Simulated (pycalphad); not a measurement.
Source of the numbers: pycalphad with the COST 507 light-alloy database (1999); pressure 1 atm. These are 1990s assessments: newer ones move some temperatures and phases.

Q: How does the equilibrium phase assembly of Mg-2.051Cu-25.74Zn (wt.%) change on cooling from 777 °C to 77 °C?

A: 
```tsv
T (°C)	phases above	phases below
542.0	LIQUID	HCP_A3 + LIQUID
402.7	HCP_A3 + LIQUID	HCP_A3 + LAVES_C36 + LIQUID
367.9	HCP_A3 + LAVES_C36 + LIQUID	HCP_A3 + LIQUID + MGZN
362.0	HCP_A3 + LIQUID + MGZN	HCP_A3 + MGZN
```
Changes were sought between steps of 20 K, so a narrower field can be missed.

Database names, with the compositions (at.%) that they take in these runs: LAVES_C36: Zn 51-53 Mg 34 Cu 13-16; MGZN: Mg 48 Zn 47 Cu 4. HCP_A3 is hcp.
